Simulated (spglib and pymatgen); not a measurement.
## BaI2 in P-62m

Space group P-62m (No. 189); a = b = 9.248 Å, c = 5.244 Å, α = β = 90.00°, γ = 120.00°

```csv
atom,site,symmetry,x,y,z
Ba,1b,-62m,0.0000,0.0000,0.5000
Ba,2c,-6..,0.3333,0.6667,0.0000
I,3g,m2m,0.4069,0.4069,0.5000
I,3f,m2m,0.0000,0.2572,0.0000
```

The cell is strained by +2 % along [110]; perpendicular directions and fractional coordinates are kept.

Q: Give the symmetry of the changed crystal and its independent sites.

A: Orthorhombic, point group mm2 (order 4, from 12), Pearson symbol oS18. Geometry alone; nothing is said of energy. Sites in one of the equivalent settings:

Space group Amm2 (No. 38); a = 5.2445 Å, b = 16.0177 Å, c = 9.4328 Å, α = 90.00°, β = 90.00°, γ = 90.00°

| atom | site | symmetry | x | y | z |
|---|---|---|---|---|---|
| Ba | 2b | mm2 | 0.5000 | 0.5000 | 0.5000 |
| Ba | 4d | m.. | 0.0000 | 0.3333 | 0.0000 |
| I | 4e | m.. | 0.5000 | 0.2966 | 0.2966 |
| I | 2b | mm2 | 0.5000 | 0.5000 | 0.9069 |
| I | 4d | m.. | 0.0000 | 0.1286 | 0.1286 |
| I | 2a | mm2 | 0.0000 | 0.0000 | 0.7428 |

Structure: Materials Project mp-568536, relaxed with DFT. (spglib and pymatgen; tolerance 0.01 Å.)
